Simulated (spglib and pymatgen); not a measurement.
## SnO in Pmn2₁

Space group Pmn2₁ (No. 31); a = 3.355 Å, b = 5.674 Å, c = 4.222 Å, α = β = γ = 90.00°

```csv
atom,site,symmetry,x,y,z
Sn,2a,m..,0.0000,0.2319,0.5131
O,2a,m..,0.5000,0.1088,0.2369
```

Task: What layers does a cut along (100) meet, and what is the surface unit cell?

Result: Surface mesh 4.222 Å × 5.674 Å, angle 90.0°, area 23.96 Å². The stacking repeats (up to a lateral shift) every 3.355 Å. Layers (atoms within 0.1 Å grouped), per mesh:

```tsv
layer	height (Å)	atoms	formal charge	gap to next (Å)
1	0.00	O Sn	0	1.68
2	1.68	O Sn	0	1.68
```

With formal charges Sn +2, O -2: every layer is neutral, Tasker type I (non-polar).

Coordinates from mp-545552 of the Materials Project (computed, not measured). Analysis: spglib and pymatgen, 0.01 Å.
